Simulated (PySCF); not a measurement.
Gas-phase reaction: 3 SnO + 2 NO2 → 3 SnO2 + N2O

Method: PySCF energies (xtb for GFN2) plus ideal-gas RRHO corrections (1 bar). † marks an energy on the PBE0/def2-TZVP geometry and frequencies; other levels use their own. CCSD(T) freezes the core. Open shells (unrestricted): NO2 (multiplicity 2); the rest are closed-shell singlets. GFN2 has no spin-polarisation term. Sn: scalar-relativistic def2 core potential, no spin-orbit coupling. SnO2: computed as isolated molecules; such fragments, hydroxides, amides, oligomers or adducts are transient or little studied in the gas. CCSD(T) isn't extrapolated to the basis-set limit; its ΔH°(298 K) is 212.1 kJ in def2-SVP and 44.4 kJ in def2-TZVPP. The harmonic model lacks anharmonicity and excited electronic states, which grow with temperature; levels with a mode under 35 cm⁻¹ are left out. Warning, large T1 diagnostic: SnO, SnO2 (CCSD(T)/def2-SVP†).

| level | ΔE electronic, kJ | ΔH°(298 K), kJ | ΔS°(298 K), J/K | ΔG°(1600 K), kJ |
|---|---|---|---|---|
| CCSD(T)/def2-SVP† | 209 | 212 | -188 | 482 |
| GFN2-xTB | 55 | 57 | -159 | 278 |
| HF/def2-TZVP† | 192 | 195 | -188 | 464 |
| PBE/def2-SVP | 202 | 204 | -181 | 462 |
| PBE0/def2-SVP† | 247 | 249 | -188 | 519 |
| r2SCAN/def2-TZVP† | 65 | 68 | -188 | 338 |
ΔH° is lowest at GFN2-xTB and highest at PBE0/def2-SVP†. No reference value is set beside these.
